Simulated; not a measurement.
# ScBe, from a guessed structure to a relaxed one

This structure for ScBe is made up. Its elements were placed in a known structure type with a cell scaled to their sizes. What cell does the guess relax to, and how far off was it?

Program: an electronic-structure code. Level of theory: DFT, PBE, plane-wave PAW, files of the set soft_1, scalar-relativistic, no spin, cell and ions relaxed at zero pressure; PAW set soft_1, in the first sound run; inputs show where later runs differ. Results are calculated unless marked as measured.

**1. The starting structure**

The structure is orthorhombic, space group Pmma (No. 51). The conventional cell has a = 4.508 Å, b = 2.957 Å, c = 4.655 Å, α = 90.00°, β = 90.00°, γ = 90.00°. Nearest to Sc lie 8 Be at 2.68 to 2.84 Å and 4 Sc at 2.85 to 2.96 Å. Nearest to Be lie 8 Sc at 2.68 to 2.84 Å. Farther neighbours are not listed.

**2. Relaxation of the guess**

The guessed cell has no reason to be at equilibrium. It is relaxed with the atoms, within the space group of the guess.

The input, input.yaml:

```yaml
crystal:
  lattice:
    - [4.508, 0.0, 0.0]
    - [0.0, 2.957, 0.0]
    - [0.0, 0.0, 4.655]
  atoms:
    - { symbol: Sc, position: [0.25, 0.0, 0.6865] }
    - { symbol: Sc, position: [0.75, 0.0, 0.3135] }
    - { symbol: Be, position: [0.25, 0.5, 0.2064] }
    - { symbol: Be, position: [0.75, 0.5, 0.7936] }
kpoints:
  mp_grid: { grid: [6, 9, 6] }
scf:
  occupations: { method: fermi_dirac, width: 0.05 }
hamiltonian:
  xc: pbe
  pseudopotentials: { kind: paw, paw: { folder: soft_1 } }
relax:
  f_tol: 0.015
  max_steps: 70
  cell: {}
output:
  forces: true
  stress: true
```

The run is started by

```console
> dft run input.yaml --threads 4 --pin off --max-ram 8192MiB --backend cpu --events-out ev --progress --plain --runs-dir out
```

Numbers of over 12 decimals in the logs are rounded to 6 here.

What it wrote:

```text
Engine: dft, aarch64-unknown-linux-gnu
Pseudopotentials: kind: paw
Pseudopotential: Sc, paw, valence charge 11, recommended cutoff 420 eV (normal), soft_1/Sc.paw
Pseudopotential: Be, paw, valence charge 2, recommended cutoff 420 eV (normal), soft_1/Be.paw
Functional definition: PBE
  parameter kappa = 0.804
  parameter beta = 0.066725
  exchange = pbe_x(kappa = kappa, mu = beta*pi^2/3)
  correlation = pbe_c(beta = beta)
Crystal: 4 atoms, lattice volume = 62.052 Å³
Basis set: ecut = 420 eV, 1197 PW (Γ), exchange–correlation on 64×40×64 points (8 copies of the dense FFT grid, shifted against one another)
Bands: 17, of which v1, the nominal top of the filled ones, is band 13 counted from 1 (12 counted from 0)
Symmetry: 8 space group operations
Space group: Pmma (ITA 51), of the structure as read, at distance tolerance 4.0e-5 Å
k-points: 80 of 324
Non-local potential: Sc, projectors of the file, l = 0: 3, l = 1: 2, l = 2: 3, l = 3: 1
Non-local potential: Be, projectors of the file, l = 0: 2, l = 1: 2, l = 2: 1
PAW form: soft (Blöchl's): semilocal exchange-correlation on the pseudo side does not see the compensation charge
PAW one-centre angular grid: Sc, 590 points (default); XC on 64 Gauss nodes
PAW one-centre angular grid: Be, 110 points (default); XC on 64 Gauss nodes
Initial density: superposition of atomic densities (chi_scale 0.1, normalization cell, long waves kept (reshape's long-wave potential 0.00 eV rms))
Initial wavefunctions: pseudopotential atomic-orbital guess
Functional: x = pbe(κ = 0.804, μ = 0.219515), c = pbe(β = 0.066725)
SCF iter   1: F=—  HF=-4457.354663 eV  |F-HF|=—  |Δ(HF+E_count)|=         —  Δρ=3.75e-2  dr2=1.58e0  ethr=3.10e-3  ⟨swp⟩=4.5  Hψ=6096  notcnv=0
preconditioner: auto → Kerker (q_TF=auto, 2.360 Å⁻¹)  [metal: Δε(μ)=0.023 eV  Ē_g=3.936 eV  σ=0.050 eV  W_gap=0.12  n_scr=10 (ndim 8)  ℏωp=14.9 eV  f_vac=0.000  D(μ)=2.14/eV (n_scr^D=10)]
SCF iter   2: F=—  HF=-4456.955475 eV  |F-HF|=—  |Δ(HF+E_count)|=   3.99e-1  Δρ=1.69e-2  dr2=3.55e-1  ethr=3.10e-3  ⟨swp⟩=2.6  Hψ=2798  notcnv=0
SCF iter   3: F=—  HF=-4456.858773 eV  |F-HF|=—  |Δ(HF+E_count)|=   9.67e-2  Δρ=5.00e-3  dr2=2.92e-2  ethr=1.37e-3  ⟨swp⟩=2.0  Hψ=2020  notcnv=0
SCF iter   4: F=—  HF=-4456.852955 eV  |F-HF|=—  |Δ(HF+E_count)|=   5.82e-3  Δρ=8.88e-4  dr2=8.64e-4  ethr=1.12e-4  ⟨swp⟩=2.1  Hψ=2079  notcnv=0
SCF iter   5: F=—  HF=-4456.852801 eV  |F-HF|=—  |Δ(HF+E_count)|=   1.54e-4  Δρ=2.06e-4  dr2=4.00e-5  ethr=3.32e-6  ⟨swp⟩=2.0  Hψ=1858  notcnv=0
SCF iter   6: F=—  HF=-4456.852759 eV  |F-HF|=—  |Δ(HF+E_count)|=   4.15e-5  Δρ=4.74e-5  dr2=1.33e-6  ethr=1.54e-7  ⟨swp⟩=2.7  Hψ=2245  notcnv=0
SCF iter   7: F=-4456.852759 eV  HF=-4456.852759 eV  |F-HF|=7.62e-9  |Δ(HF+E_count)|=   1.36e-7  Δρ=6.90e-6  dr2=2.78e-8  ethr=3.85e-10  ⟨swp⟩=4.0  Hψ=4361  notcnv=0
SCF 1 converged in 7 iterations: F = -4456.852759 eV  dr2 = 2.78e-8
  greatest PAW one-centre occupation: 0.998 electrons in one spin orbital (limit 2), on the Sc atom at site 1 (counted from 0), in its partial waves of l = 0
relax step   1: F+E_penalty+E_count = -4456.85275900 eV  Δ(F+E_penalty+E_count) = +0.000e0 eV  max|allowed force component| = 1.633e0 eV/Å  Δτ_max = 0.0000 Å  P = +3.005 GPa  Ω = 62.052 Å³  (7 SCF iters, dr2 threshold 1.00e-7 eV, accepted)
Crystal: 4 atoms, lattice volume = 62.817 Å³
Basis set: ecut = 420 eV, 1215 PW (Γ), exchange–correlation on 64×40×64 points (8 copies of the dense FFT grid, shifted against one another)
Initial density: handed on by an earlier stage of this run
Initial wavefunctions: those handed on with the density
iter 1 solved again at ethr=2.46e-3 eV; its pass at ethr=3.10e-3 eV (dr2=6.39e-1 eV) is discarded
SCF iter   1: F=—  HF=-4457.378294 eV  |F-HF|=—  |Δ(HF+E_count)|=         —  Δρ=1.79e-2  dr2=6.43e-1  ethr=2.46e-3  ⟨swp⟩=1.0  Hψ=9469  notcnv=0
preconditioner: auto → Kerker (q_TF=auto, 2.355 Å⁻¹)  [metal: Δε(μ)=0.007 eV  Ē_g=3.667 eV  σ=0.050 eV  W_gap=0.04  n_scr=10 (ndim 8)  ℏωp=14.8 eV  f_vac=0.000  D(μ)=4.04/eV (n_scr^D=38)]
SCF iter   2: F=—  HF=-4457.267100 eV  |F-HF|=—  |Δ(HF+E_count)|=   1.11e-1  Δρ=1.11e-2  dr2=2.78e-1  ethr=2.46e-3  ⟨swp⟩=1.2  Hψ=1376  notcnv=0
SCF iter   3: F=—  HF=-4457.182792 eV  |F-HF|=—  |Δ(HF+E_count)|=   8.43e-2  Δρ=1.10e-3  dr2=8.72e-4  ethr=1.07e-3  ⟨swp⟩=2.0  Hψ=2071  notcnv=0
SCF iter   4: F=—  HF=-4457.182434 eV  |F-HF|=—  |Δ(HF+E_count)|=   3.58e-4  Δρ=3.80e-4  dr2=9.87e-5  ethr=3.36e-6  ⟨swp⟩=2.2  Hψ=2177  notcnv=0
SCF iter   5: F=—  HF=-4457.182523 eV  |F-HF|=—  |Δ(HF+E_count)|=   8.92e-5  Δρ=8.04e-5  dr2=3.91e-6  ethr=3.80e-7  ⟨swp⟩=2.1  Hψ=1720  notcnv=0
SCF iter   6: F=-4457.182522 eV  HF=-4457.182522 eV  |F-HF|=3.56e-8  |Δ(HF+E_count)|=   4.86e-7  Δρ=1.66e-5  dr2=1.13e-7  ethr=1.54e-9  ⟨swp⟩=4.0  Hψ=4528  notcnv=0
SCF 2 converged in 6 iterations: F = -4457.182522 eV  dr2 = 1.13e-7
relax step   2: F+E_penalty+E_count = -4457.18252239 eV  Δ(F+E_penalty+E_count) = -3.298e-1 eV  max|allowed force component| = 4.068e-1 eV/Å  Δτ_max = 0.1949 Å  P = +1.272 GPa  Ω = 62.817 Å³  energy of the carried Pulay correction = -6.709e-5 eV  (6 SCF iters, dr2 threshold 4.00e-7 eV, accepted)
Crystal: 4 atoms, lattice volume = 63.199 Å³
Basis set: ecut = 420 eV, 1223 PW (Γ), exchange–correlation on 64×40×64 points (8 copies of the dense FFT grid, shifted against one another)
iter 1 solved again at ethr=7.16e-5 eV; its pass at ethr=3.10e-3 eV (dr2=1.86e-2 eV) is discarded
SCF iter   1: F=—  HF=-4457.283660 eV  |F-HF|=—  |Δ(HF+E_count)|=         —  Δρ=3.52e-3  dr2=1.89e-2  ethr=7.16e-5  ⟨swp⟩=1.0  Hψ=9098  notcnv=0
preconditioner: auto → Kerker (q_TF=auto, 2.353 Å⁻¹)  [metal: Δε(μ)=0.003 eV  Ē_g=3.596 eV  σ=0.050 eV  W_gap=0.01  n_scr=10 (ndim 8)  ℏωp=14.8 eV  f_vac=0.000  D(μ)=3.91/eV (n_scr^D=38)]
SCF iter   2: F=—  HF=-4457.280387 eV  |F-HF|=—  |Δ(HF+E_count)|=   3.27e-3  Δρ=2.19e-3  dr2=7.94e-3  ethr=7.16e-5  ⟨swp⟩=1.0  Hψ=1360  notcnv=0
SCF iter   3: F=—  HF=-4457.278052 eV  |F-HF|=—  |Δ(HF+E_count)|=   2.33e-3  Δρ=2.82e-4  dr2=5.26e-5  ethr=3.05e-5  ⟨swp⟩=2.0  Hψ=1759  notcnv=0
SCF iter   4: F=—  HF=-4457.278280 eV  |F-HF|=—  |Δ(HF+E_count)|=   2.28e-4  Δρ=5.95e-5  dr2=1.99e-6  ethr=2.02e-7  ⟨swp⟩=2.1  Hψ=1819  notcnv=0
iter 5 did not close the SCF: its close was put off for the readings that it lacked (scf_convergence_deferred on its scf_iter line)
SCF iter   5: F=-4457.278280 eV  HF=-4457.278280 eV  |F-HF|=3.11e-8  |Δ(HF+E_count)|=   8.06e-8  Δρ=1.25e-5  dr2=9.89e-8  ethr=7.67e-9  ⟨swp⟩=2.1  Hψ=1802  notcnv=0
SCF iter   6: F=-4457.278280 eV  HF=-4457.278280 eV  |F-HF|=4.27e-11  |Δ(HF+E_count)|=   9.27e-9  Δρ=2.74e-6  dr2=3.86e-9  ethr=3.81e-10  ⟨swp⟩=1.9  Hψ=4173  notcnv=0
SCF 3 converged in 6 iterations: F = -4457.278280 eV  dr2 = 3.86e-9
relax step   3: F+E_penalty+E_count = -4457.27828025 eV  Δ(F+E_penalty+E_count) = -9.576e-2 eV  max|allowed force component| = 9.586e-2 eV/Å  Δτ_max = 0.0610 Å  P = +0.652 GPa  Ω = 63.199 Å³  energy of the carried Pulay correction = -1.002e-4 eV  (6 SCF iters, dr2 threshold 4.00e-7 eV, accepted)
[...]
relax step   4: F+E_penalty+E_count = -4457.30023825 eV  Δ(F+E_penalty+E_count) = -2.196e-2 eV  max|allowed force component| = 5.629e-2 eV/Å  Δτ_max = 0.0534 Å  P = +0.526 GPa  Ω = 63.380 Å³  energy of the carried Pulay correction = -1.159e-4 eV  (6 SCF iters, dr2 threshold 4.00e-7 eV, accepted)
[...]
relax step   5: F+E_penalty+E_count = -4457.30650112 eV  Δ(F+E_penalty+E_count) = -6.263e-3 eV  max|allowed force component| = 2.716e-2 eV/Å  Δτ_max = 0.0701 Å  P = -0.294 GPa  Ω = 64.091 Å³  energy of the carried Pulay correction = -1.769e-4 eV  (6 SCF iters, dr2 threshold 4.00e-7 eV, accepted)
[...]
relax step   6: F+E_penalty+E_count = -4457.31031625 eV  Δ(F+E_penalty+E_count) = -3.815e-3 eV  max|allowed force component| = 9.957e-3 eV/Å  Δτ_max = 0.0696 Å  P = +0.274 GPa  Ω = 63.690 Å³  energy of the carried Pulay correction = -1.426e-4 eV  (6 SCF iters, dr2 threshold 4.00e-7 eV, accepted)
[...]
relax step   7: F+E_penalty+E_count = -4457.30633307 eV  Δ(F+E_penalty+E_count) = +3.983e-3 eV  max|allowed force component| = 6.421e-2 eV/Å  Δτ_max = 0.0780 Å  P = -0.082 GPa  Ω = 63.975 Å³  energy of the carried Pulay correction = -1.670e-4 eV  (6 SCF iters, dr2 threshold 4.00e-7 eV, rejected (line search))
[...]
relax step   8: F+E_penalty+E_count = -4457.31090418 eV  Δ(F+E_penalty+E_count) = -5.879e-4 eV  max|allowed force component| = 1.411e-3 eV/Å  Δτ_max = 0.0186 Å  P = -0.037 GPa  Ω = 63.938 Å³  energy of the carried Pulay correction = -1.639e-4 eV  (7 SCF iters, accepted)
[...]
relax step   9: F+E_penalty+E_count = -4457.31091501 eV  Δ(F+E_penalty+E_count) = -1.084e-5 eV  max|allowed force component| = 1.503e-4 eV/Å  Δτ_max = 0.0024 Å  P = -0.000 GPa  Ω = 63.910 Å³  energy of the carried Pulay correction = -1.614e-4 eV  (6 SCF iters, dr2 threshold 7.15e-9 eV, accepted)
Basis set: ecut = 420 eV, 1243 PW (Γ), exchange–correlation on 60×48×60 points (8 copies of the dense FFT grid, shifted against one another)
Initial wavefunctions: pseudopotential atomic-orbital guess (no wavefunctions were taken with the density)
iter 1 solved again at ethr=7.68e-9 eV; its pass at ethr=3.10e-3 eV (dr2=2.00e-6 eV) is discarded
SCF iter   1: F=—  HF=-4457.311350 eV  |F-HF|=—  |Δ(HF+E_count)|=         —  Δρ=1.25e-4  dr2=3.68e-7  ethr=7.68e-9  ⟨swp⟩=3.0  Hψ=9456  notcnv=0
preconditioner: auto → Kerker (q_TF=auto, 2.349 Å⁻¹)  [metal: Δε(μ)=0.013 eV  Ē_g=3.598 eV  σ=0.050 eV  W_gap=0.06  n_scr=10 (ndim 8)  ℏωp=14.7 eV  f_vac=0.000  D(μ)=3.59/eV (n_scr^D=38)]
SCF iter   2: F=—  HF=-4457.311247 eV  |F-HF|=—  |Δ(HF+E_count)|=   1.03e-4  Δρ=6.35e-5  dr2=9.32e-8  ethr=1.42e-9  ⟨swp⟩=3.0  Hψ=2528  notcnv=0
SCF iter   3: F=—  HF=-4457.311254 eV  |F-HF|=—  |Δ(HF+E_count)|=   6.71e-6  Δρ=2.54e-6  dr2=1.19e-9  ethr=3.58e-10  ⟨swp⟩=2.0  Hψ=2087  notcnv=0
SCF iter   4: F=—  HF=-4457.311254 eV  |F-HF|=—  |Δ(HF+E_count)|=   6.11e-9  Δρ=6.74e-7  dr2=1.61e-10  ethr=4.56e-12  ⟨swp⟩=2.2  Hψ=1935  notcnv=0
iter 5 did not close the SCF: its close was put off for the readings that it lacked (scf_convergence_deferred on its scf_iter line)
SCF iter   5: F=-4457.311254 eV  HF=-4457.311254 eV  |F-HF|=1.82e-12  |Δ(HF+E_count)|=  1.16e-10  Δρ=8.36e-8  dr2=5.45e-12  ethr=1.00e-12  ⟨swp⟩=2.0  Hψ=1763  notcnv=0
SCF iter   6: F=-4457.311254 eV  HF=-4457.311254 eV  |F-HF|=1.82e-12  |Δ(HF+E_count)|=  1.82e-12  Δρ=3.29e-8  dr2=9.37e-13  ethr=1.00e-12  ⟨swp⟩=2.0  Hψ=3897  notcnv=0
SCF 10 converged in 6 iterations: F = -4457.311254 eV  dr2 = 9.37e-13
relax step  10: F+E_penalty+E_count = -4457.31125353 eV  Δ(F+E_penalty+E_count) = -3.385e-4 eV  max|allowed force component| = 1.499e-4 eV/Å  Δτ_max = 0.0000 Å  P = +0.005 GPa  Ω = 63.910 Å³  stress off target by 1.56e-2 GPa  SCF on the basis re-selected at this cell (its energy is not comparable with the rows above)  (6 SCF iters)
basis re-selected at this cell: Δ(F+E_penalty+E_count) = -3.385e-4 eV, ΔP = +0.005 GPa vs the last step (what re-selecting the basis moved, of the pressure what is left beyond the Pulay correction that the steps carried, after the strain that the cell walked since its last selection, with what the two solves' SCF thresholds leave and, on support functions, any second-order correction that the steps lacked; it is no measure of the basis error at this ecutwfc). The dense FFT grid was sized anew with the basis: this SCF ran on 30×24×30 points, the steps before it on 32×20×32, so part of this shift can come from that change (see relax.cell in the input reference). [rest of the remark cut]
SCF converged after 6 iterations
Free energy (F): -4457.311254 eV
Harris-Foulkes:  -4457.311254 eV  (|F-HF|=1.82e-12)
Internal energy: -4457.282721 eV  (E = F + TS)
E sigma→0 (E₀):  -4457.296987 eV
Entropy (-TS):   -0.028533 eV (-7.133 meV/atom)
Fermi energy:    8.712199 eV
--- Per-component energies (eV) ---
  E_band       = -324.913177
  E_kinetic    = 450.797819
  E_local      = -1774.377007  (includes V_loc(G=0)·N_el)
  E_nonlocal   = 293.656238
  E_hartree    = 651.668580
  E_xc         = -210.264092
  E_vxc        = -249.518388  (∫ρ·V_xc dr)
  E_paw        = -2099.286680  (= ΣΔE_a)
  E_vpaw       = -348.809060  (= ΣTr[D̂ρ^β])
  E_aug_tail   = 0.000086  (compensation charges beyond the density's cutoff)
  E_ewald      = -1769.477664
  E_smearing   = -0.028533  (= −TS)
  E_closure    = 0.000000  (closes the sum)
  Σ components = -4457.311254   (vs F -4457.311254, Δ=0.00e0)
--- Forces (eV/Å), atoms counted from 1 ---
  atom   1  Sc     0.00000000     0.00000000     0.00014987
  atom   2  Sc     0.00000000     0.00000000    -0.00014987
  atom   3  Be     0.00000000     0.00000000     0.00007761
  atom   4  Be     0.00000000     0.00000000    -0.00007761
  max |Σ_I F_I| component: 0.00e0 eV/Å
--- Stress (GPa, compression-positive) ---
        0.000118       0.000000       0.000000
        0.000000       0.015641       0.000000
        0.000000       0.000000      -0.001771
  P = ⅓ Tr σ = 0.0047 GPa (0.047 kbar)
--- Relaxed structure (9 steps of the walk, 8 accepted, 1 SCFs on fresh bases) ---
  F+E_penalty+E_count = -4457.31125353 eV   max|allowed force component| = 1.499e-4 eV/Å   (the final SCF, on the basis selected at the relaxed cell)
  cell:  # Å, volume = 63.9096 Å³
    - [4.483713, 0.0, 0.0]
    - [0.0, 3.178967, 0.0]
    - [0.0, 0.0, 4.483761]
  atoms:
    - { symbol: Sc, position: [0.25, 0.0, 0.749976] }
    - { symbol: Sc, position: [0.75, 0.0, 0.250024] }
    - { symbol: Be, position: [0.25, 0.500000, 0.249950] }
    - { symbol: Be, position: [0.75, 0.500000, 0.750050] }
```

Wall time 9.6 s (4 threads of Arm Neoverse V2, shared host); peak memory 0.41 GiB.

The steps of the relaxation:

```
step  energy less that of the first step (eV)  largest force component (eV/Å)  pressure (GPa)  volume (Å³)
   1                                   0.0000                          1.6334            3.00        62.05
   2                                  -0.3298                          0.4068            1.27        62.82
   3                                  -0.4255                          0.0959            0.65        63.20
   4                                  -0.4475                          0.0563            0.53        63.38
   5                                  -0.4537                          0.0272           -0.29        64.09
   6                                  -0.4576                          0.0100            0.27        63.69
   7                                  -0.4536                          0.0642           -0.08        63.98
   8                                  -0.4581                          0.0014           -0.04        63.94
   9                                  -0.4582                          0.0001            0.00        63.91
 10*                                  -0.4585                          0.0001            0.00        63.91
```

Relaxation steps marked * repeat the geometry before them on a plane-wave basis chosen anew for their cell, so energy and pressure can jump there. Relaxation step 7 was tried and not accepted.

The run keeps the 8 symmetry operations that it works with, so distortions that break them were not tested.

```csv
cell as run,before,after,change
a (Å),4.508,4.484,-0.5 %
b (Å),2.957,3.179,+7.5 %
c (Å),4.655,4.484,-3.7 %
volume (Å³/atom),15.51,15.98,+3.0 %
```

The atoms that moved most (Å, as changes of fractional coordinates times the final cell):

| atom | dx | dy | dz | length |
| --- | --- | --- | --- | --- |
| Sc2 | 0.000 | 0.000 | -0.285 | 0.285 |
| Sc1 | 0.000 | 0.000 | 0.285 | 0.285 |
| Be3 | 0.000 | 0.000 | 0.195 | 0.195 |
| Be4 | 0.000 | 0.000 | -0.195 | 0.195 |

Final coordinates:

```xyz
4
Lattice="4.4837 0.0000 0.0000 0.0000 3.1790 0.0000 0.0000 0.0000 4.4838" Properties=species:S:1:pos:R:3 pbc="T T T"
Sc    1.1209    0.0000    3.3627
Sc    3.3628    0.0000    1.1210
Be    1.1209    1.5895    1.1207
Be    3.3628    1.5895    3.3630
```

Numbers from this step:

* free energy: -4457.3113 eV
* energy at zero smearing: -4457.2970 eV
* smearing term TS: 0.02853 eV
* Fermi energy: 8.712 eV
* electrons: 26
* symmetry operations: 8
* pressure: 0.004663 GPa

Shortest distances by pair of elements, guess and relaxed (not always the same contact):

| pair | guess (Å) | relaxed (Å) |
| --- | --- | --- |
| Be–Sc | 2.680 | 2.748 |
| Be–Be | 2.957 | 3.170 |
| Sc–Sc | 2.845 | 3.170 |

The relaxation ends with a largest force component of 1.5e-4 eV/Å and a pressure of 0.00 GPa.

[end of part 1 of 2]

[Logs are printed without paths, hosts, clocks, repeated set-up lines and the standing remarks that a program may print on its own settings, such as how far it seeks lower states.]

[Hosts, paths, dates, database ids (printed as entryN), source tags and the programs' standing remarks are cut or masked in the printed files.]
